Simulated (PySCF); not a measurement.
```xyz
12

O      2.4121    -0.1534    -0.6807
C      1.1288    -0.1165    -0.3069
C      0.4226     1.0920    -0.4104
C     -0.9049     1.0922    -0.0139
C     -1.4834    -0.0874     0.4659
C     -0.6846    -1.2230     0.5228
N      0.5938    -1.2393     0.1451
H      2.7024    -1.0651    -0.5302
H      0.9228     1.9830    -0.7917
H     -1.4926     2.0116    -0.0775
H     -2.5257    -0.1225     0.7864
H     -1.0915    -2.1716     0.8912
```

Charge 0, multiplicity 1.

Q: Give the Mulliken and meta-Löwdin atomic charges from PBE0-D4/def2-TZVP // PBE0-D4/def2-SVP run with PySCF.

A: 
```
atom  Mulliken (e)  meta-Löwdin (e)
----  ------------  ---------------
O1           -0.38            -0.46
C2            0.28             0.33
C3           -0.19            -0.19
C4           -0.10            -0.08
C5           -0.12            -0.18
C6           -0.06             0.01
N7           -0.26            -0.31
H8            0.32             0.35
H9            0.13             0.14
H10           0.13             0.13
H11           0.13             0.13
H12           0.12             0.13
```
